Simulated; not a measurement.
# Lattice dynamics of LiZrN (built on the sites of a database entry of NaSnN), part 2 of 2

How does LiZrN (built on the sites of a database entry of NaSnN) vibrate, and is this structure a minimum?

DFT PBEsol, scalar-relativistic, plane waves, PAW.

So far. Step 5 (Tight relaxation): The largest force component left is 0.73 meV/Å and the pressure is 0.000 GPa, within the tolerances set. The cell now holds 16.06 Å³/atom. Step 6 (Zone-centre response): Before it was imposed, the acoustic sum rule was missed by 2.8e-5 eV/Å². Small misses are needed for a sound result but don't prove that mesh and cutoff are converged. The lowest optical mode is real, 32.1 cm⁻¹. The relaxed cell has a = 3.287, c = 10.299 Å (conventional setting).

The structure was built from a prototype and need not be the compound's stable phase.

### 7. The dispersion

The mesh has a single point along some directions, so zone-edge points there are not solved. Linear response on a 3×3×1 q mesh gives force constants as far as a supercell of that size would.

Input file input.yaml:

```yaml
crystal:
  lattice:
    - [3.2867975487, -2.8295e-06, 0.0]
    - [-1.643396324, 2.846451589, 0.0]
    - [0.0, 0.0, 10.2990244531]
  atoms:
    - { symbol: Li, position: [0.3333333333, 0.6666666667, 0.2345467228] }
    - { symbol: Li, position: [0.6666666667, 0.3333333333, 0.7345467228] }
    - { symbol: Zr, position: [0.0, 0.0, 0.013211566] }
    - { symbol: Zr, position: [0.0, 0.0, 0.513211566] }
    - { symbol: "N", position: [0.6666666667, 0.3333333333, 0.0968817113] }
    - { symbol: "N", position: [0.3333333333, 0.6666666667, 0.5968817113] }
kpoints:
  mp_grid: { grid: [12, 12, 4] }
hamiltonian:
  xc: pbesol
scf:
  occupations: { method: gaussian, width: 0.1 }
output:
  eigenvalues: true
phonons:
  method: dfpt
  qmesh: [3, 3, 1]
  temperatures: { t_max: 1000, t_step: 50 }
  qpath:
    path:
      - [[0.0, 0.0, 0.0], [0.5, 0.0, 0.0], [0.33333333, 0.33333333, 0.0], [0.0, 0.0, 0.0], [0.0, 0.0, 0.5], [0.5, 0.0, 0.5], [0.33333333, 0.33333333, 0.5], [0.0, 0.0, 0.5]]
      - [[0.5, 0.0, 0.5], [0.5, 0.0, 0.0]]
      - [[0.33333333, 0.33333333, 0.5], [0.33333333, 0.33333333, 0.0]]
    npoints: 10
```

Launch:

```sh
$ dft run input.yaml --threads 8 --pin off --max-ram 14336MiB --backend cpu --events-out ev --progress --plain --runs-dir out
```

Numbers of over 12 decimals in the logs are rounded to 6 here.

Log:

```text
[...]
Crystal: 6 atoms, lattice volume = 96.355 Å³
Basis set: ecut = 420 eV, 1919 PW (Γ), exchange–correlation on 48×48×144 points (8 copies of the dense FFT grid, shifted against one another)
Bands: 26, of which v1, the nominal top of the filled ones, is band 20 counted from 1 (19 counted from 0)
Symmetry: 12 space group operations
k-points: 57 of 576 (time reversal used)
[...]
SCF iter   1: F=—  HF=-9425.243955 eV  |F-HF|=—  |Δ(HF+E_count)|=         —  Δρ=1.84e-2  dr2=4.36e-1  ethr=1.77e-3  ⟨swp⟩=5.4  Hψ=6447  notcnv=0
[...]
SCF iter  10: F=-9425.159408 eV  HF=-9425.159408 eV  |F-HF|=0.00e0  |Δ(HF+E_count)|=  9.09e-12  Δρ=6.10e-8  dr2=5.42e-12  ethr=1.00e-12  ⟨swp⟩=9.1  Hψ=6524  notcnv=0
SCF 1 converged in 10 iterations: F = -9425.159408 eV  dr2 = 5.42e-12
[...]
NSCF: frozen V_eff on 57 k-points
[...]
DFPT response loops at q = (0, 0, 0) (fractional): preconditioner auto → Kerker (q_TF=auto, 2.356 Å⁻¹) (partly filled bands, converged f_vac=0.000); β = 1.00, the filter's whole step (`scf.mixing.beta` (0.50) is not read by the response loops under this deck's `scf.mixing.preconditioner`; to damp them name `kerker` or `kerker_dos`, under which they read `scf.mixing.beta`, and type it under 1.00, their step now; both keys bind the ground state too); Broyden in place of MSR1
[...]
SCF converged after 10 iterations
Free energy (F): -9425.159408 eV
[...]
Internal energy: -9425.156619 eV  (E = F + TS)
E sigma→0 (E₀):  -9425.158014 eV
Entropy (-TS):   -0.002789 eV (-0.465 meV/atom)
Fermi energy:    8.641301 eV
[...]
--- Band table (eV; the first three rows and the last of 57) ---
  k-point 0: bands = [... 16 lower, 3.9962, 3.9962, 6.3570, 7.1335, 10.6101, 10.6101, 10.6770, 10.6770, ... 2 higher]
  k-point 1: bands = [... 16 lower, 3.9948, 3.9948, 6.4570, 7.0001, 10.6198, 10.6198, 10.6671, 10.6671, ... 2 higher]
  k-point 2: bands = [... 16 lower, 3.9915, 3.9915, 6.7128, 6.7128, 10.6433, 10.6433, 10.6433, 10.6433, ... 2 higher]
  k-point 56: bands = [... 16 lower, 4.8540, 4.8540, 8.0706, 8.0706, 9.4448, 9.4448, 9.4525, 9.4525, ... 2 higher]
--- Phonons (Γ-DFPT): 6 representative perturbations + reference (Σ response iterations 18) ---
  ASR residual: 3.831e-5 → 0.000e0 eV/Å²; symmetrization residual: 4.334e-6 eV/Å²
  ASR residual per site (eV/Å²): 1.59e-5 1.59e-5 3.83e-5 3.83e-5 1.10e-5 1.10e-5
[...]
--- Phonons (arbitrary-q DFPT): 3 irreducible q on the 3×3×1 mesh ---
  q = [0.0000, 0.0000, 0.0000] (star 1, of the zone-centre solve; hermiticity 3.31e-7, symmetrization 1.65e-7): 0.00 0.00 0.00 32.06 32.06 95.35 190.49 190.49 195.03 195.03 330.77 335.89 468.30 468.30 471.82 475.50 485.02 485.02
  q = [0.0000, 0.3333, 0.0000] (star 6, 18 solved perturbations in 8784 linear systems a pass and spin channel, the states on 576 of 576 k-point pairs; hermiticity 1.07e-7, symmetrization 3.94e-7): 89.90 101.11 117.78 132.15 164.44 178.95 218.51 227.02 237.21 251.74 331.75 341.21 444.81 453.53 481.90 487.05 560.54 566.43
[...]
sum rule: each row above includes the acoustic sum rule's correction from the zone centre's row sums; it moved no ω² by more than (0.79 cm⁻¹)²
  mesh force constants: q→R imaginary residual 1.48e-16; ASR residual 3.831e-5 → 0.000e0 eV/Å²; symmetrization residual 2.132e-14 eV/Å²
  interpolated dispersion: 93 rows × 18 modes
  density of states and harmonic sums: on the 24×24×6 q-mesh, interpolated from the force constants of a 3×3×1 supercell (no non-analytic term)
  largest difference from the sums on the solved wave vectors: F 6.93e-2 eV, S 9.75e-5 and C_V 2.82e-5 eV/K
  zero-point energy: 0.333727 eV/cell   skipped modes (ω ≤ 0): 6, of them read as no rigid motion or as one in doubt: 3 (5.208e-3 modes/cell left out, lowest -11.10 cm⁻¹)   left out of the sums: 3.38e-4 of the cell's modes: C_V's classical limit lies that fraction below 3 k_B per atom; for a crystal, a wire or a layer, F and S can be off by more, and a phonons.interpolated_qmesh denser along its periods is the remedy for the sampling
```

It took 4 min on 8 threads of Intel Xeon Platinum 8488C (Sapphire Rapids), shared host; peak memory 3.6 GiB.

Numbers from this step:

* sum-rule residual before enforcement: 3.83e-5 eV/Å²
* lowest mode on the q mesh (acoustic modes at Γ apart): 32.06 cm⁻¹
* highest frequency at a solved wavevector (no LO-TO term at Γ): 596.3 cm⁻¹

Frequencies (cm⁻¹) solved at each irreducible wavevector; negative means imaginary. Frequencies by wavevector, by row:

```
q in reciprocal lattice units  star  mode 1  mode 2  mode 3  mode 4  mode 16  mode 17  mode 18
                        0 0 0     1       0       0       0    32.1    475.5      485      485
                   0 0.3333 0     6    89.9   101.1   117.8   132.2    487.1    560.5    566.4
              0.3333 0.3333 0     2    76.7   151.5   182.1   182.1    525.9      589    596.3
```

Symmetry leaves 3 wavevectors to solve. The lowest mode among them, the acoustic zeros apart, lies at Γ and is real, 32.1 cm⁻¹.

### 8. Another isotope, element Li, natural mass 6.94 amu

An isotope changes the mass and not the force constants, so no new electronic calculation is needed; the shifts show which modes move this element.

The same force constants with the mass of Li changed from 6.940 to 6.015 u (phonopy, no LO-TO term). Both lists are sorted by frequency; levels can cross, so a row need not hold one and the same mode. Modes under 3 cm⁻¹ are left out. Isotope shifts, by row, the first 40 of 51 rows:

```
              q  rank  natural mass (cm⁻¹)  changed mass (cm⁻¹)
          0 0 0     4                32.06                32.13
          0 0 0     5                32.06                32.13
          0 0 0     6                95.35                95.42
          0 0 0     7                190.5                204.1
          0 0 0     8                190.5                204.1
          0 0 0     9                  195                208.6
          0 0 0    10                  195                208.6
          0 0 0    11                330.8                352.4
          0 0 0    12                335.9                357.7
          0 0 0    13                468.3                468.4
          0 0 0    14                468.3                468.4
          0 0 0    15                471.8                475.3
          0 0 0    16                475.5                477.7
          0 0 0    17                  485                485.1
          0 0 0    18                  485                485.1
     0 0.3333 0     1                 89.9                90.39
     0 0.3333 0     2                101.1                101.9
     0 0.3333 0     3                117.8                119.3
     0 0.3333 0     4                132.2                133.2
     0 0.3333 0     5                164.4                165.9
     0 0.3333 0     6                178.9                180.4
     0 0.3333 0     7                218.5                232.7
     0 0.3333 0     8                  227                240.7
     0 0.3333 0     9                237.2                251.4
     0 0.3333 0    10                251.7                265.1
     0 0.3333 0    11                331.8                354.6
     0 0.3333 0    12                341.2                363.6
     0 0.3333 0    13                444.8                447.8
     0 0.3333 0    14                453.5                457.1
     0 0.3333 0    15                481.9                481.9
     0 0.3333 0    16                487.1                487.2
     0 0.3333 0    17                560.5                560.8
     0 0.3333 0    18                566.4                567.1
0.3333 0.3333 0     1                76.72                78.36
0.3333 0.3333 0     2                151.5                153.2
0.3333 0.3333 0     3                182.1                182.5
0.3333 0.3333 0     4                182.1                182.5
0.3333 0.3333 0     5                195.4                196.2
0.3333 0.3333 0     6                195.4                196.2
0.3333 0.3333 0     7                230.5                245.2
```

A mode of this element alone would shift by +7.41 %. The highest zone-centre frequency without the field goes from 485.0 to 485.1 cm⁻¹ (+0.0 %). The product of the frequency ratios over all optical modes at Γ is 1.517; the product rule, (m/m′)^(3k/2) (M′/M)^(3/2) with k = 2 such atoms and M the mass of the cell, gives 1.517.

### 9. Isotope substitution, element N, natural mass 14.007 amu

The same for N, from 14.01 to 15.00 u.

A mode of this element alone would shift by -3.37 %. The highest zone-centre frequency without the field goes from 485.0 to 470.8 cm⁻¹ (-2.9 %). The product of the frequency ratios over all optical modes at Γ is 0.825; the product rule, (m/m′)^(3k/2) (M′/M)^(3/2) with k = 2 such atoms and M the mass of the cell, gives 0.825.

### 10. Isotope substitution, element Zr, natural mass 91.222 amu

The same for Zr, from 91.22 to 95.91 u.

The same force constants with the mass of Zr changed from 91.222 to 95.908 u (phonopy, no LO-TO term). Both lists are sorted by frequency; levels can cross, so a row need not hold one and the same mode. Modes under 3 cm⁻¹ are left out. Isotope shifts, by row, the first 40 of 51 rows:

```
              q  rank  natural mass (cm⁻¹)  changed mass (cm⁻¹)
          0 0 0     4                32.06                 31.4
          0 0 0     5                32.06                 31.4
          0 0 0     6                95.35                93.31
          0 0 0     7                190.5                190.3
          0 0 0     8                190.5                190.3
          0 0 0     9                  195                194.8
          0 0 0    10                  195                194.8
          0 0 0    11                330.8                330.8
          0 0 0    12                335.9                335.7
          0 0 0    13                468.3                466.8
          0 0 0    14                468.3                466.8
          0 0 0    15                471.8                470.2
          0 0 0    16                475.5                473.6
          0 0 0    17                  485                483.5
          0 0 0    18                  485                483.5
     0 0.3333 0     1                 89.9                88.16
     0 0.3333 0     2                101.1                99.07
     0 0.3333 0     3                117.8                115.7
     0 0.3333 0     4                132.2                129.6
     0 0.3333 0     5                164.4                161.7
     0 0.3333 0     6                178.9                175.8
     0 0.3333 0     7                218.5                217.8
     0 0.3333 0     8                  227                  226
     0 0.3333 0     9                237.2                236.3
     0 0.3333 0    10                251.7                250.2
     0 0.3333 0    11                331.8                331.5
     0 0.3333 0    12                341.2                340.7
     0 0.3333 0    13                444.8                442.2
     0 0.3333 0    14                453.5                451.2
     0 0.3333 0    15                481.9                480.7
     0 0.3333 0    16                487.1                485.9
     0 0.3333 0    17                560.5                559.9
     0 0.3333 0    18                566.4                565.9
0.3333 0.3333 0     1                76.72                75.47
0.3333 0.3333 0     2                151.5                148.5
0.3333 0.3333 0     3                182.1                179.2
0.3333 0.3333 0     4                182.1                179.2
0.3333 0.3333 0     5                195.4                191.2
0.3333 0.3333 0     6                195.4                191.2
0.3333 0.3333 0     7                230.5                229.9
```

A mode of this element alone would shift by -2.47 %. The highest zone-centre frequency without the field goes from 485.0 to 483.5 cm⁻¹ (-0.3 %). The product of the frequency ratios over all optical modes at Γ is 0.915; the product rule, (m/m′)^(3k/2) (M′/M)^(3/2) with k = 2 such atoms and M the mass of the cell, gives 0.915.

### 11. What came out

| Quantity | Value |
| --- | --- |
| space group after relaxation (within 0.01 Å) | P6_3mc |
| volume per atom | 16.1 Å³ |
| gap on the k-mesh | 0.0483 eV |
| highest optical mode at the zone centre (no LO-TO term) | 485 cm⁻¹ |
| lowest optical zone-centre mode | 32.1 cm⁻¹ |
| lowest mode on the q mesh (acoustic modes at Γ apart) | 32.1 cm⁻¹ |
| imaginary modes on the 3×3×1 q mesh | none |

The structure is a minimum as far as tested: no mode is imaginary at the 3 irreducible wavevectors of the 3×3×1 mesh, and the softest away from the acoustic zeros lies at 32 cm⁻¹. The optical modes at Γ span 32 to 485 cm⁻¹. The highest mode in this list at Γ, 485.0 cm⁻¹, is mostly motion of N (87 % of the kinetic energy). The q mesh is too sparse to interpolate, so only the solved wavevectors are given. With no gap, or one that is small against the smearing, the frequencies hang on the k mesh and the smearing, most of all near Kohn anomalies. The starting cell was built on a prototype and not taken from a measurement, so the phase need not exist. These are harmonic frequencies at zero temperature: anharmonic shifts, linewidths and thermal expansion are left out.

[Logs are printed without paths, hosts, clocks, repeated set-up lines and the standing remarks that a program may print on its own settings, such as how far it seeks lower states.]

[Hosts, paths, dates, database ids (printed as entryN), source tags and the programs' standing remarks are cut or masked in the printed files.]
